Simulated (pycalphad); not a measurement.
Computed with pycalphad from the COST 507 light-alloy database (1999), at 1 atm. The data set is of 1999 and partly superseded. Diffusion is slow at the low end, where real alloys seldom reach equilibrium.

Task: How does the equilibrium phase assembly of Mn-18.45Fe (at.%) change on cooling from 1777 °C to 227 °C?

Result: 
```json
[
 {"T (°C)": "1241.7", "phases above": "LIQUID", "phases below": "FCC_A1 + LIQUID"},
 {"T (°C)": "1239.5", "phases above": "FCC_A1 + LIQUID", "phases below": "FCC_A1"},
 {"T (°C)": "1144.4", "phases above": "FCC_A1", "phases below": "CUB_A13 + FCC_A1"},
 {"T (°C)": "1140.5", "phases above": "CUB_A13 + FCC_A1", "phases below": "CUB_A13"},
 {"T (°C)": "728.1", "phases above": "CUB_A13", "phases below": "CBCC_A12"}
]
```
Changes were sought between steps of 50 K, so a narrower field can be missed.

FCC_A1 is fcc; CBCC_A12 is α-Mn; CUB_A13 is β-Mn.
